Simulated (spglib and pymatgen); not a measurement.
```cif
data_C4K4N4S4
_chemical_formula_sum 'K4 C4 S4 N4'
_space_group_name_H-M_alt 'Pbcm'
_space_group_IT_number 57
_space_group_name_Hall '-P 2c 2b'
_cell_length_a 6.84992
_cell_length_b 6.70334
_cell_length_c 7.76654
_cell_angle_alpha 90.000
_cell_angle_beta 90.000
_cell_angle_gamma 90.000
loop_
_atom_site_label
_atom_site_type_symbol
_atom_site_symmetry_multiplicity
_atom_site_Wyckoff_symbol
_atom_site_fract_x
_atom_site_fract_y
_atom_site_fract_z
_atom_site_occupancy
K1 K 4 c 0.19876 0.25000 0.00000 1
C1 C 4 d 0.23169 0.78722 0.25000 1
S1 S 4 d 0.60482 0.11033 0.25000 1
N1 N 4 d 0.11171 0.91624 0.25000 1
```

### Question
Which lines does a powder of this crystal give with Cu Kα radiation (λ = 1.54184 Å)?

### Answer
Simulated powder pattern, Cu Kα, λ = 1.54184 Å (kinematic, ideal powder, no thermal factors, no anomalous dispersion; the 30 strongest lines at most, above 1 %, up to 2θ = 90°):

```json
[
 {"2θ (°)": "22.90", "I/Imax (%)": "4.4", "hkl": "(002)"},
 {"2θ (°)": "26.02", "I/Imax (%)": "8.6", "hkl": "(200)"},
 {"2θ (°)": "26.38", "I/Imax (%)": "11", "hkl": "(102)"},
 {"2θ (°)": "26.60", "I/Imax (%)": "11", "hkl": "(020)"},
 {"2θ (°)": "29.02", "I/Imax (%)": "2.8", "hkl": "(021)"},
 {"2θ (°)": "29.28", "I/Imax (%)": "15", "hkl": "(210)"},
 {"2θ (°)": "29.61", "I/Imax (%)": "100", "hkl": "(112)"},
 {"2θ (°)": "31.51", "I/Imax (%)": "26", "hkl": "(211)"},
 {"2θ (°)": "31.88", "I/Imax (%)": "23", "hkl": "(121)"},
 {"2θ (°)": "34.93", "I/Imax (%)": "7.4", "hkl": "(202)"},
 {"2θ (°)": "35.38", "I/Imax (%)": "13", "hkl": "(022)"},
 {"2θ (°)": "37.55", "I/Imax (%)": "11", "hkl": "(220)"},
 {"2θ (°)": "41.79", "I/Imax (%)": "5.9", "hkl": "(310)"},
 {"2θ (°)": "42.56", "I/Imax (%)": "12", "hkl": "(130)"},
 {"2θ (°)": "44.44", "I/Imax (%)": "3.0", "hkl": "(222)"},
 {"2θ (°)": "45.98", "I/Imax (%)": "7.4", "hkl": "(213)"},
 {"2θ (°)": "46.12", "I/Imax (%)": "3.8", "hkl": "(302)"},
 {"2θ (°)": "46.25", "I/Imax (%)": "6.7", "hkl": "(123)"},
 {"2θ (°)": "46.79", "I/Imax (%)": "12", "hkl": "(004)"},
 {"2θ (°)": "48.23", "I/Imax (%)": "3.1", "hkl": "(320)"},
 {"2θ (°)": "54.03", "I/Imax (%)": "3.2", "hkl": "(322)"},
 {"2θ (°)": "54.42", "I/Imax (%)": "5.8", "hkl": "(232)"},
 {"2θ (°)": "56.16", "I/Imax (%)": "4.0", "hkl": "(214)"},
 {"2θ (°)": "60.14", "I/Imax (%)": "6.1", "hkl": "(042)"},
 {"2θ (°)": "60.70", "I/Imax (%)": "5.9", "hkl": "(412)"},
 {"2θ (°)": "61.47", "I/Imax (%)": "3.9", "hkl": "(224)"},
 {"2θ (°)": "62.93", "I/Imax (%)": "8.8", "hkl": "(332)"},
 {"2θ (°)": "64.52", "I/Imax (%)": "2.9", "hkl": "(314)"},
 {"2θ (°)": "65.08", "I/Imax (%)": "5.8", "hkl": "(134)"},
 {"2θ (°)": "76.18", "I/Imax (%)": "4.4", "hkl": "(116)"}
]
```

The structure is the DFT-relaxed one (GGA, GGA+U or r2SCAN) of Materials Project entry mp-6511. Analysis: spglib and pymatgen, 0.01 Å.
